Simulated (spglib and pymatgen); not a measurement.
## Dy₅(CoB₃)₂ structure problem

A powder of Dy₅(CoB₃)₂ is trigonal.

Simulated powder pattern, Cu Kα1, λ = 1.54056 Å (kinematic, ideal powder, no thermal factors, no anomalous dispersion; the 18 strongest lines at most, above 1 %, up to 2θ = 90°):

```
2θ (°)  I/Imax (%)
------  ----------
22.78           21
24.37           10
26.95           22
32.93           33
33.21          100
36.21           19
40.66           40
46.53          8.7
47.47           12
49.95          7.4
58.36           22
59.16           12
59.34           22
61.31          7.8
64.41          7.9
69.73           12
78.59           11
88.03          7.5
```

What lattice and cell parameters give these lines?

Centring R, a = b = 5.390 Å, c = 23.400 Å, α = β = 90.00°, γ = 120.00°. Lines: 22.78° (0006), 24.37° (1 0 -1 4), 26.95° (0 1 -1 5), 32.93° (1 0 -1 7), 33.21° (1 1 -2 0), 36.21° (0 1 -1 8), 40.66° (1 1 -2 6), 46.53° (0 0 0 12), 47.47° (0 2 -2 7), 49.95° (2 0 -2 8), 58.36° (1 1 -2 12), 59.16° (2 1 -3 7), 59.34° (3 0 -3 0), 61.31° (1 2 -3 8), 64.41° (3 0 -3 6)+(0 3 -3 6), 69.73° (2 2 -4 0), 78.59° (3 0 -3 12)+(0 3 -3 12), 88.03° (2 2 -4 12). The structure behind the pattern has space group R-3m, hexagonal axes (No. 166); the lines alone need not fix it.

The structure is the DFT-relaxed one (GGA, GGA+U or r2SCAN) of Materials Project entry mp-1105042. By spglib and pymatgen, symprec 0.01 Å.
